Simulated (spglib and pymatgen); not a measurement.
**Yb2Fe12P7 structure problem**

Yb$_{2}$Fe$_{12}$P$_{7}$: hexagonal, a = 8.9621 Å, b = 8.9621 Å, c = 3.6155 Å, α = 90.00°, β = 90.00°, γ = 120.00°.

Problem. Compute d for (-1 0 1) and (302) and their interplanar angle.

Solution. d(-1 0 1) = 3.277 Å, d(302) = 1.482 Å, angle between normals 59.9°; both lie in the zone [010].

Problem. Compute d for (332) and (-1 3 0) and their interplanar angle.

Solution. d(332) = 1.151 Å, d(-1 3 0) = 2.934 Å, angle between normals 59.7°; both lie in the zone [-3 -1 6].

Problem. Give the spacings of the planes (101) and (113) and the angle between them.

Solution. d(101) = 3.277 Å, d(113) = 1.164 Å, angle between normals 14.0°; both lie in the zone [-1 -2 1].

Structure: Materials Project mp-1191755, relaxed with DFT. By spglib and pymatgen, symprec 0.01 Å.
